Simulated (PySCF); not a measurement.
Gas-phase reaction: 2 SnCl4 + 3 H2 = 2 SnH3Cl + 3 Cl2

Energies from PySCF (xtb for GFN2), thermal terms from the rigid-rotor harmonic-oscillator model, ideal gas at 1 bar. † marks an energy on the PBE0/def2-TZVP geometry and frequencies; other levels use their own. CCSD(T) freezes the core. All species are closed-shell singlets. B3LYP is the form with VWN-RPA correlation. Sn: scalar-relativistic def2 core potential, no spin-orbit coupling. SnH3Cl: computed as isolated molecules; such fragments, hydroxides, amides, oligomers or adducts are transient or little studied in the gas. CCSD(T) isn't extrapolated to the basis-set limit; its ΔH°(298 K) is 981.2 kJ in def2-SVP and 950.1 kJ in def2-TZVPP. The harmonic model lacks anharmonicity and excited electronic states, which grow with temperature; levels with a mode under 35 cm⁻¹ are left out. Soft modes under 120 cm⁻¹ make the harmonic entropy rough for SnCl4.

| level | ΔE electronic, kJ | ΔH°(298 K), kJ | ΔS°(298 K), J/K | ΔG°(2000 K), kJ |
|---|---|---|---|---|
| B3LYP/def2-TZVP† | 907 | 907 | 93 | 781 |
| BLYP/def2-TZVP† | 884 | 884 | 93 | 758 |
| CCSD(T)/def2-SVP† | 981 | 981 | 93 | 856 |
| GFN2-xTB | 654 | 653 | 68 | 570 |
| HF/def2-TZVP† | 970 | 970 | 93 | 844 |
| PBE/def2-TZVP† | 897 | 896 | 93 | 771 |
| PBE0/def2-QZVP† | 918 | 918 | 93 | 792 |
| LDA/def2-TZVP† | 878 | 878 | 93 | 752 |
ΔH° is lowest at GFN2-xTB and highest at CCSD(T)/def2-SVP†. No reference value is set beside these.
